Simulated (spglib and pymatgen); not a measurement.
Cs$_{2}$K$_{2}$Cd$_{3}$O$_{5}$ in P-1

Space group P-1 (No. 2); a = 6.712 Å, b = 9.439 Å, c = 9.608 Å, α = 65.65°, β = 73.91°, γ = 71.57°

| atom | site | symmetry | x | y | z |
|---|---|---|---|---|---|
| K | 2i | 1 | 0.9432 | 0.0482 | 0.3056 |
| K | 2i | 1 | 0.7587 | 0.4286 | 0.0229 |
| Cs | 2i | 1 | 0.0491 | 0.5751 | 0.6490 |
| Cs | 2i | 1 | 0.3893 | 0.7120 | 0.2455 |
| Cd | 2i | 1 | 0.4012 | 0.1811 | 0.4969 |
| Cd | 2i | 1 | 0.1263 | 0.1404 | 0.9084 |
| Cd | 2i | 1 | 0.4325 | 0.1702 | 0.1708 |
| O | 2i | 1 | 0.1824 | 0.2823 | 0.0194 |
| O | 2i | 1 | 0.4356 | 0.3643 | 0.2584 |
| O | 2i | 1 | 0.6802 | 0.0014 | 0.5951 |
| O | 2i | 1 | 0.1103 | 0.2529 | 0.6544 |
| O | 2i | 1 | 0.7677 | 0.1219 | 0.0396 |

Question: How many optical modes are there at Γ, of which symmetry, and which show in IR and Raman spectra?

Answer: Point group -1, 24 atoms in the primitive cell, 72 modes. Γ = 36Ag + 36Au. Acoustic: 3Au. IR active: 33Au. Raman active: 36Ag. Silent: none. (Labels as in phonopy's character tables, standard setting.)

The structure is the DFT-relaxed one (GGA, GGA+U or r2SCAN) of Materials Project entry mp-650532. Analysis: spglib and pymatgen, 0.01 Å.
